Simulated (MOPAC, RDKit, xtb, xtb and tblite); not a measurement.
Relaxed torsion scan: C₁₅H₁₂S, SMILES c12c(cccc1)c(-c1sccc1C)ccc2, singlet. Scanned: dihedral S5–C6–C7–C8; all other coordinates were relaxed at GFN2-xTB. Points at φ and −φ are mirror images.

Atom numbering (GFN2-xTB optimised geometry, Å):
```
28

C     -2.1525     0.9702     1.0462
C     -2.2648     0.4045    -0.3326
C     -3.3935     0.6326    -1.1623
C     -3.3245    -0.0142    -2.3504
S     -1.8812    -0.9359    -2.4992
C     -1.3474    -0.4204    -0.9236
C     -0.0846    -0.9281    -0.3928
C      0.1079    -2.2877    -0.3007
C      1.2787    -2.8176     0.2530
C      2.2593    -1.9859     0.7160
C      2.1231    -0.5867     0.6066
C      3.1390     0.2894     1.0445
C      3.0139     1.6411     0.8931
C      1.8712     2.1765     0.2801
C      0.8633     1.3560    -0.1428
C      0.9463    -0.0419     0.0277
H     -1.2845     0.5687     1.5623
H     -2.0648     2.0560     1.0095
H     -3.0473     0.7268     1.6180
H     -4.2202     1.2554    -0.8687
H     -4.0321    -0.0126    -3.1555
H     -0.6681    -2.9559    -0.6458
H      1.3919    -3.8897     0.3203
H      3.1587    -2.3867     1.1611
H      4.0250    -0.1342     1.4960
H      3.7971     2.3044     1.2300
H      1.7962     3.2451     0.1398
H     -0.0059     1.7707    -0.6300
```

Methods: GFN2-xTB (xtb and tblite); MMFF94 // GFN2-xTB (RDKit); UFF // GFN2-xTB (RDKit); PM7, restricted, heats of formation // GFN2-xTB (MOPAC); PM3, restricted, heats of formation // GFN2-xTB (MOPAC); GFN1-xTB // GFN2-xTB (xtb).

Energies in kcal/mol, each method relative to its own lowest point.

```
φ / °  GFN2-xTB  MMFF94   UFF   PM7   PM3  GFN1-xTB
-----  --------  ------  ----  ----  ----  --------
-165        6.4    20.8  23.3  11.4   7.6       4.9
-150        2.9    12.6   9.7   6.8   4.1       1.8
-135        0.8     6.4   2.5   3.7   1.7       0.2
-120        0.3     2.6   0.0   1.9   0.8       0.0
-105        0.6     0.7   0.2   0.8   0.4       0.5
-90         0.8     0.0   0.6   0.2   0.0       0.9
-75         0.4     0.1   0.1   0.0   0.0       0.6
-60         0.0     1.1   0.0   0.4   0.4       0.1
-45         0.2     4.0   1.6   1.8   1.6       0.3
-30         1.7     9.3   5.8   4.6   4.0       1.6
-15         4.5    16.7  13.0   8.8   7.9       4.3
0           8.8    25.3  23.3  14.0  13.0       8.5
15          4.5    16.7  13.0   8.8   7.9       4.3
30          1.7     9.3   5.8   4.6   4.0       1.6
45          0.2     4.0   1.6   1.8   1.6       0.3
60          0.0     1.1   0.0   0.4   0.4       0.1
75          0.4     0.1   0.1   0.0   0.0       0.6
90          0.8     0.0   0.6   0.2   0.0       0.9
105         0.6     0.7   0.2   0.8   0.4       0.5
120         0.3     2.6   0.0   1.9   0.8       0.0
135         0.8     6.4   2.5   3.7   1.7       0.2
150         2.9    12.6   9.7   6.8   4.1       1.8
165         6.4    20.8  23.3  11.4   7.6       4.9
180         9.1    26.8  31.8  14.0  10.0       7.4
```

Root-mean-square difference from the GFN1-xTB profile, itself a level with limits, after the best constant shift (kcal/mol): GFN2-xTB 0.6, MMFF94 6.3, UFF 7.1, PM7 2.4, PM3 1.5.
